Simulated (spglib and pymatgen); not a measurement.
# ZrCl₃ structure problem

ZrCl3: triclinic, a = 6.2083 Å, b = 6.2132 Å, c = 7.2283 Å, α = 90.26°, β = 115.27°, γ = 117.84°.

Task: Give the spacings of the planes (103) and (-1 1 0) and the angle between them.

Result: d(103) = 1.656 Å, d(-1 1 0) = 5.119 Å, angle between normals 114.1°; both lie in the zone [-3 -3 1].

Task: Give the spacings of the planes (3 3 -2) and (0 2 -1) and the angle between them.

Result: d(3 3 -2) = 1.058 Å, d(0 2 -1) = 2.708 Å, angle between normals 35.6°; both lie in the zone [136].

Task: Compute d for (1 3 -1) and (1 -1 1) and their interplanar angle.

Result: d(1 3 -1) = 1.522 Å, d(1 -1 1) = 3.536 Å, angle between normals 95.2°; both lie in the zone [1 -1 -2].

Coordinates from mp-1100795 of the Materials Project (computed, not measured). By spglib and pymatgen, symprec 0.01 Å.
